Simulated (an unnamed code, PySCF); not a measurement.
Gas-phase reaction (SMILES): C1=C[SiH2]CC[SiH2]1 + 4 C (CH4) + 2 [SiH4] (SiH4) → C=C (C2H4) [ethene] + CC (C2H6) [ethane] + 4 C[SiH3] [methylsilane]; bond separation energy.

Geometries: B3LYP-D3(BJ)/def2-TZVP minima from the unnamed code, one conformer each, not searched for the lowest. Valence correlation only, unless marked. Spin-orbit coupling is left out. No relativistic terms. CBS(X,Y): correlation extrapolated as X^-3; Hartree-Fock from the larger set. The bracket is a focal-point correction in the basis named. Thermal terms are rigid-rotor harmonic-oscillator values from B3LYP-D3(BJ) frequencies (unnamed code or PySCF) at 298.15 K and 1 atm. 1 Eh = 627.5095 kcal/mol.

| species | E, RI-MP2/CBS(cc-pV(T+d)Z,cc-pV(Q+d)Z)+[CCSD(T)-MP2]/cc-pV(T+d)Z (unnamed code) (Eh) | E, PBE0-D4/def2-TZVPD (unnamed code + dftd4) (Eh) | H - E (Eh) |
|---|---|---|---|
| C1=C[SiH2]CC[SiH2]1 | -736.37699 | -737.06593 | 0.13078 |
| C (CH4) | -40.46125 | -40.47492 | 0.04840 |
| C=C (C2H4) | -78.47961 | -78.51403 | 0.05494 |
| CC (C2H6) | -79.71807 | -79.75255 | 0.07887 |
| C[SiH3] | -330.73641 | -331.05339 | 0.06602 |
| [SiH4] (SiH4) | -291.46100 | -291.75741 | 0.03520 |

Problem. Work out ΔE and ΔH at 298.15 K at the first level, then ΔH at the second.

Solution. 
1. ΔE = [(-78.47961) + (-79.71807) + 4×(-330.73641)] - [(-736.37699) + 4×(-40.46125) + 2×(-291.46100)] = 0.00067 Eh = 0.4 kcal/mol at RI-MP2/CBS(cc-pV(T+d)Z,cc-pV(Q+d)Z)+[CCSD(T)-MP2]/cc-pV(T+d)Z.
2. The terms H - E add up to 0.00311 Eh, so ΔH = (0.00067 + (0.00311))×627.5095 = 2.4 kcal/mol.
3. At PBE0-D4/def2-TZVPD the same steps give ΔE = 0.2 and ΔH = 2.1 kcal/mol, a shift of -0.3 from the first level.
4. These values are not checked against measurement here, since the tables used lack a sound gas-phase enthalpy of formation for at least one species.
